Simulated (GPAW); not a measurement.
A self-consistent single point of Hg (P1, 3 atoms in the cell) with GPAW

Method: LDA (Perdew-Wang 92), GPAW PAW datasets LDA (gpaw-data 1.0.1) (plane waves; GPAW 25.7.0).

This input was run:

```python
from ase import Atoms
from ase.units import GPa
from gpaw import GPAW

atoms = Atoms(['Hg', 'Hg', 'Hg'],
              cell=[[5.466700, 0.000000, 0.000000],
                    [-2.733350, 4.734301, 0.000000],
                    [0.000000, 0.000000, 3.185220]],
              scaled_positions=[[0.303027, 0.658952, 0.482888],
                                [0.678085, 0.340673, 0.497452],
                                [0.018888, 0.000375, 0.019659]],
              pbc=True)

calc = GPAW(mode={'name': 'pw', 'ecut': 550},
            xc='LDA',
            kpts=(5, 5, 7),
            occupations={'name': 'fermi-dirac', 'width': 0.1},
            nbands=-11,
            symmetry={'symmorphic': False, 'tolerance': 0.0005},
            maxiter=120)

atoms.calc = calc

energy = atoms.get_potential_energy()
print('Energy (eV):', round(energy, 6))
forces = atoms.get_forces()
print('Forces (eV/Ang):')
print(forces.round(5))
stress = atoms.get_stress()
print('Stress (GPa, Voigt):', (stress / GPa).round(4))
```

Log, with long lists cut:

```
Input parameters:
  kpts: [5 5 7]
  maxiter: 120
  mode: {ecut: 550,
         name: pw}
  nbands: -11
  occupations: {name: fermi-dirac,
                width: 0.1}
  symmetry: {symmorphic: False,
             tolerance: 0.0005}

species:
  Hg:
    name: Mercury
    Z: 80.0
    valence: 18
    core: 62
    charge: 0.0
    file: Hg.LDA.gz

    # Using partial waves for Hg as LCAO basis

Reference energy: -1598594.883238  # eV

Spin-paired calculation

Convergence criteria:
 Maximum [total energy] change in last 3 cyles: 0.0005 eV / valence electron
 Maximum integral of absolute [dens]ity change: 0.0001 electrons / valence electron
 Maximum integral of absolute [eigenst]ate change: 4e-08 eV^2 / valence electron
 Maximum number of scf [iter]ations: 120

Symmetries present (total): 1
Symmetries with fractional translations: 0
175 k-points: 5 x 5 x 7 Monkhorst-Pack grid
88 k-points in the irreducible part of the Brillouin zone
       k-points in crystal coordinates                weights
   0:     0.00000000    0.00000000    0.00000000          1/175
   1:     0.00000000    0.00000000    0.14285714          2/175
   2:     0.00000000    0.00000000    0.28571429          2/175
   [... 7 lines left out ...]
          ...
  87:     0.40000000    0.40000000    0.42857143          2/175

Wave functions: Plane wave expansion
  Cutoff energy: 550.000 eV
  Number of coefficients (min, max): 2389, 2448
  Pulay-stress correction: 0.000000 eV/Ang^3 (de/decut=0.000000)

Occupation numbers: Fermi-Dirac:
  width: 0.1000  # eV

Eigensolver

Densities:
  Coarse grid: 30*30*18 grid
  Fine grid: 60*60*36 grid
  Total Charge: 0.000000

Density mixing:
  Method: separate
  Backend: pulay
  Linear mixing parameter: 0.05
  old densities: 5
  Damping of long wavelength oscillations: 50

Hamiltonian:
  XC and Coulomb potentials evaluated on a 60*60*36 grid
  External potential:
    NoExternalPotential

Number of atoms: 3
Number of atomic orbitals: 36
Number of bands in calculation: 38
Number of valence electrons: 54
Bands to converge: occupied

Density initialized from atomic densities
  36 bands from LCAO basis set
  2 bands from random numbers

Atomic positions and initial magnetic moments

Positions:
   0 Hg    -0.144589    3.119677    1.538105    ( 0.0000,  0.0000,  0.0000)
   1 Hg     2.775709    1.612849    1.584494    ( 0.0000,  0.0000,  0.0000)
   2 Hg     0.102230    0.001775    0.062618    ( 0.0000,  0.0000,  0.0000)

Unit cell:
           periodic     x           y           z      points  spacing
  1. axis:    yes    5.466700    0.000000    0.000000    30     0.1578
  2. axis:    yes   -2.733350    4.734301    0.000000    30     0.1578
  3. axis:    yes    0.000000    0.000000    3.185220    18     0.1770

  Lengths:   5.466700   5.466700   3.185220
  Angles:   90.000000  90.000000 120.000000

Effective grid spacing dv^(1/3) = 0.1720

     iter     time        total  log10-change:
                         energy   eigst   dens
iter:   1 --:--:--    -4.797250
iter:   2 --:--:--    -4.810490   -1.13  -1.70
iter:   3 --:--:--    -4.842192   -2.13  -1.72
iter:   4 --:--:--    -4.875877   -2.95  -2.20
iter:   5 --:--:--    -4.843773   -2.73  -2.20
iter:   6 --:--:--    -4.834311   -3.63  -2.60
iter:   7 --:--:--    -4.834517c  -4.36  -3.00
iter:   8 --:--:--    -4.834548c  -4.88  -3.10
iter:   9 --:--:--    -4.834710c  -4.97  -3.22
iter:  10 --:--:--    -4.834680c  -4.98  -3.33
iter:  11 --:--:--    -4.834679c  -6.73  -4.13c
iter:  12 --:--:--    -4.834680c  -7.22  -4.25c
iter:  13 --:--:--    -4.834674c  -7.45c -4.32c

Converged after 13 iterations.

Dipole moment: (-3.078043, -0.055291, -1.315442) |e|*Ang

Energy contributions relative to reference atoms: (reference = -1598594.883238)

Kinetic:        +47.410641
Potential:      -36.505615
External:        +0.000000
XC:              -9.216518
Entropy (-ST):   -0.015257
Local:           -6.515554
SIC:             +0.000000
--------------------------
Free energy:     -4.842302
Extrapolated:    -4.834674

Showing only first 2 kpts
 Kpt  Band  Eigenvalues  Occupancy
  0    25      3.69026    1.99998
  0    26      4.01901    1.99951
  0    27      6.36887    0.00000
  0    28      6.49979    0.00000

  1    25      3.83363    1.99992
  1    26      4.22853    1.99600
  1    27      6.74928    0.00000
  1    28      6.92226    0.00000

Fermi level: 4.84976

No gap
No difference between direct/indirect transitions
Energy (eV): -4.834674

Forces in eV/Ang:
  0 Hg    0.22950    0.08396   -0.00373
  1 Hg   -0.19277   -0.11329   -0.00624
  2 Hg   -0.03904    0.02972    0.01016

Stress tensor:
     0.024447    -0.002735    -0.000042
    -0.002735     0.027338     0.000133
    -0.000042     0.000133     0.029132
Stress (GPa, Voigt): [ 3.9168  4.3801  4.6674  0.0214 -0.0067 -0.4382]
```

The run converged in 13 iterations. GPAW prints stress with tension positive.

The starting cell comes from a database of computed structures (which also holds hypothetical and non-ambient phases and stackings), without a prior relaxation at this level. Its atoms were displaced at random from the sites of space group no. 191. Spin-orbit coupling is off. With a pressure of about -4 GPa the cell is away from its equilibrium volume at this level.

Cost on one core of a shared machine: roughly 60 s.
